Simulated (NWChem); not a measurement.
System: CH$_{5}$FO$_{2}$Si; SMILES F[Si@H](CO)O

```xyz
10

O     -0.0067    -2.1778     0.0148
C     -0.8490    -1.0659    -0.2135
Si     0.0008     0.4984     0.3641
O     -0.7585     1.8054    -0.2967
F      1.5180     0.3639    -0.2290
H      0.8346    -2.0000    -0.4216
H     -1.1543    -0.9638    -1.2756
H     -1.7810    -1.2331     0.3511
H      0.1614     0.6338     1.8365
H     -0.5175     2.6844     0.0089
```
Atoms are numbered in this order, from 1.

Computed with NWChem. Medium grid unless said otherwise, to which SCAN and Minnesota functionals are sensitive. The geometry was optimised at PBE0/def2-SVP. Hybrids' shares of exact exchange are those that their runs print; pure functionals count as 0. The functionals differ in more than this share.

```
row               share of exact exchange  highest occupied level (eV)
----------------  -----------------------  ---------------------------
PBE/def2-TZVP                        0.00                        -6.13
r2SCAN/def2-TZVP                     0.00                        -6.44
TPSSh/def2-TZVP                      0.10                        -6.85
B3LYP/def2-TZVP                      0.20                        -7.47
PBE0/def2-TZVP                       0.25                        -7.70
PW6B95/def2-TZVP                     0.28                     withheld
```

Problem. Fit a straight line of the last column on the one before it, predict the withheld value, and compare with the run.

Solution. 
1. Means of the 5 shown rows: x = 0.110, y = -6.918. Slope Σ(x − x̄)(y − ȳ)/Σ(x − x̄)² = -0.2991/0.05200 = -5.752; intercept -6.285.
2. The shown rows scatter about the line by 0.100 (root mean square); the largest residual is +0.16, at PBE/def2-TZVP.
3. At x = 0.28 (PW6B95/def2-TZVP; beyond the shown range) the line gives -7.90.
4. The run gives -7.85, +0.05 from the line, 0.5 times the scatter.
